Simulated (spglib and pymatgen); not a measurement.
Simulated powder pattern, Cu Kα, λ = 1.54184 Å (kinematic, ideal powder, no thermal factors, no anomalous dispersion; the 14 strongest lines at most, above 1 %, up to 2θ = 90°):

| 2θ (°) | I/Imax (%) |
|---|---|
| 19.36 | 12 |
| 22.45 | 16 |
| 24.48 | 18 |
| 29.81 | 100 |
| 31.96 | 36 |
| 43.85 | 18 |
| 45.83 | 21 |
| 51.52 | 18 |
| 55.20 | 12 |
| 55.63 | 35 |
| 61.93 | 7.9 |
| 74.48 | 9.9 |
| 74.85 | 7.4 |
| 89.09 | 8.0 |

**Question.** Which structure gives this pattern?
A. NdBi2IO4, P4/mmm (No. 123), a = b = 4.0130 Å, c = 9.7581 Å, α = β = γ = 90.00°
B. Nd2Ta2Cl2O7, C2/m (No. 12), a = 15.5606 Å, b = 3.9548 Å, c = 6.9534 Å, α = γ = 90.00°, β = 113.81°
C. Ba2NdBiO6, C2/m (No. 12), a = 10.7777 Å, b = 6.2423 Å, c = 6.2838 Å, α = γ = 90.00°, β = 125.16°
D. NdBi2ClO4, P4/mmm (No. 123), a = b = 3.9603 Å, c = 9.1685 Å, α = β = γ = 90.00°

**Answer.** D, NdBi2ClO4, P4/mmm (No. 123), a = b = 3.9603 Å, c = 9.1685 Å, α = β = γ = 90.00°

Other candidates: Nd2Ta2Cl2O7, DFT-relaxed, Materials Project mp-559243; NdBi2IO4, DFT-relaxed, Materials Project mp-549333; Ba2NdBiO6, DFT-relaxed, Materials Project mp-546321.

Structure: Materials Project mp-545529, relaxed with DFT. By spglib and pymatgen, symprec 0.01 Å.
